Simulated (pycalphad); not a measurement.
**Effect of Cu content in Ni-Cu**

Source of the numbers: pycalphad with the COST 507 light-alloy database (1999); pressure 1 atm. The database dates from 1999; later assessments differ in places, in temperatures and in the compounds included. Amounts are mole fractions of atoms. Kinetics are ignored, which matters at the lower temperatures.

One of these alloys has its liquidus at 1713 K, its solidus at 1708 K, and holds fcc 1.00 at 500 K. Which?
(A) Ni-62.1Cu (at.%)
(B) Ni-15.52Cu (at.%)
(C) Ni-20.7Cu (at.%)
(D) Ni-82.8Cu (at.%)
(E) Ni-5.17Cu (at.%)

E, Ni-5.17Cu (at.%). The others: Ni-15.52Cu (at.%), liquidus 1683, solidus 1668; Ni-20.7Cu (at.%), liquidus 1669, solidus 1648; Ni-62.1Cu (at.%), liquidus 1544, solidus 1493; Ni-82.8Cu (at.%), liquidus 1454, solidus 1423
